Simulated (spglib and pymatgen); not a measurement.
Space group Ibam (No. 72); a = 5.453 Å, b = 10.995 Å, c = 8.224 Å, α = 90.00°, β = 90.00°, γ = 90.00°

| atom | site | symmetry | x | y | z |
|---|---|---|---|---|---|
| Ti | 8j | ..m | 0.2918 | 0.1453 | 0.0000 |
| Ti | 4a | 222 | 0.0000 | 0.0000 | 0.2500 |
| Pt | 8j | ..m | 0.2885 | 0.3970 | 0.0000 |
| Pt | 8g | .2. | 0.0000 | 0.2429 | 0.2500 |
| Pt | 4b | 222 | 0.0000 | 0.5000 | 0.2500 |

In the conventional cell, repeated periodically, the Pt atom at (0.0000, 0.5000, 0.2500) of the first cell is replaced by Sc; no atom relaxes.

Problem. Which space group has the crystal after this change?

Solution. Orthorhombic, point group 222 (order 4, from 8), Pearson symbol oP32. Geometry alone; nothing is said of energy. Sites in one of the equivalent settings:

Space group P222 (No. 16); a = 5.4534 Å, b = 8.2241 Å, c = 10.9949 Å, α = β = γ = 90.00°

```json
[
 {"atom": "Ti", "site": "4u", "symmetry": "1", "x": "0.7082", "y": "0.2500", "z": "0.1453"},
 {"atom": "Ti", "site": "4u", "symmetry": "1", "x": "0.2082", "y": "0.2500", "z": "0.3547"},
 {"atom": "Ti", "site": "1f", "symmetry": "222", "x": "0.5000", "y": "0.0000", "z": "0.5000"},
 {"atom": "Ti", "site": "1h", "symmetry": "222", "x": "0.5000", "y": "0.5000", "z": "0.5000"},
 {"atom": "Pt", "site": "4u", "symmetry": "1", "x": "0.2885", "y": "0.2500", "z": "0.6030"},
 {"atom": "Pt", "site": "4u", "symmetry": "1", "x": "0.2115", "y": "0.2500", "z": "0.1030"},
 {"atom": "Pt", "site": "2r", "symmetry": "..2", "x": "0.5000", "y": "0.0000", "z": "0.2571"},
 {"atom": "Pt", "site": "2t", "symmetry": "..2", "x": "0.5000", "y": "0.5000", "z": "0.2571"},
 {"atom": "Sc", "site": "1g", "symmetry": "222", "x": "0.0000", "y": "0.5000", "z": "0.5000"},
 {"atom": "Pt", "site": "1d", "symmetry": "222", "x": "0.0000", "y": "0.0000", "z": "0.5000"},
 {"atom": "Ti", "site": "1c", "symmetry": "222", "x": "0.0000", "y": "0.5000", "z": "0.0000"},
 {"atom": "Ti", "site": "1a", "symmetry": "222", "x": "0.0000", "y": "0.0000", "z": "0.0000"},
 {"atom": "Pt", "site": "2s", "symmetry": "..2", "x": "0.0000", "y": "0.5000", "z": "0.2429"},
 {"atom": "Pt", "site": "2q", "symmetry": "..2", "x": "0.0000", "y": "0.0000", "z": "0.2429"},
 {"atom": "Pt", "site": "1b", "symmetry": "222", "x": "0.5000", "y": "0.0000", "z": "0.0000"},
 {"atom": "Pt", "site": "1e", "symmetry": "222", "x": "0.5000", "y": "0.5000", "z": "0.0000"}
]
```

The structure is the DFT-relaxed one (GGA, GGA+U or r2SCAN) of Materials Project entry mp-30851. Worked out with spglib and pymatgen to 0.01 Å.
